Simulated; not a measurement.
Habitual settings against a tight run: LaCoNi4 (P1, 6 atoms in the cell)

Self-consistent single point.

```xyz
6
Lattice="2.5245 -4.2742 0.0000 2.5245 4.2742 0.0000 0.0000 0.0000 3.9754" Properties=species:S:1:pos:R:3 pbc="T T T"
La     0.0272    -0.0224    -0.0355
Co     2.5373    -0.0074     2.0192
Ni     2.5186     1.3977    -0.0057
Ni     2.4941    -1.3847     0.0064
Ni     1.2355    -2.1419     1.9941
Ni     1.2853     2.1587     1.9846
```
Moments meant for the start (each program seeds them in its own way; μB, in the order of the atoms La Co Ni Ni Ni Ni): 0.0 3.0 2.0 2.0 2.0 2.0.

Method of the run: PBEsol, default PAW files made with PBE (plane waves).

Base settings: basis.ecutwfc = 420 eV; kpoints.mp_grid.grid = 5 5 5; hamiltonian.xc = pbesol; hamiltonian.pseudopotentials = {kind: paw} (the program's default PAW files); magnetization.spin_polarized = true; scf.occupations.method = cold; scf.occupations.width = 0.1 eV.

Tight run (finer mesh or higher cutoff; not a proven limit): basis.ecutwfc: 420 eV → 590 eV; kpoints.mp_grid.grid: 5 5 5 → 7 7 7; scf.convergence.dr2_threshold: default (1e-07 eV) → 1e-09 eV. It gave Fermi level (on the code's own zero) 15.96 eV; pressure -5.52 GPa; largest force (vector length) 0.342 eV/Å; size of the cell's spin moment 2.73 μB.

Quick runs, as changes from the base:
- A: the base itself
- B: basis.ecutwfc: 420 eV → 210 eV; kpoints.mp_grid.grid: 5 5 5 → 2 2 2; hamiltonian.xc: pbesol → lda [LDA (PW92)]

† marks runs with another functional, U, potentials or spin treatment: their distance from the tight run is not a convergence error alone.

The count of work is k-points × plane waves × bands × iterations; it is no time. 

Pressures in the table are the program's without its Pulay estimate, at a fixed set of plane waves; the tight run's value above holds the estimate.

The starting cell comes from a database of computed structures (which also holds hypothetical and non-ambient phases and stackings), without a prior relaxation at this level. Its atoms were displaced at random from the sites of space group no. 65. The magnetic order is the one reached from the typed start; others were not searched systematically. In the base run, with a pressure of about -6 GPa the cell is away from its equilibrium volume at this level.

```
run  pressure less tight (GPa)  largest miss in a force vector (eV/Å)  size of the net moment less tight (μB/atom)  count of work / tight
---  -------------------------  -------------------------------------  -------------------------------------------  ---------------------
A                        -0.02                                  0.021                                        -0.01                   0.18
B†                     -533.10                                  0.797                                        -0.12                 0.0078
```

Left out of this page: 4 runs of the series outside the window shown, repeating another row's setting, or not comparable.

Keys are those of the program.
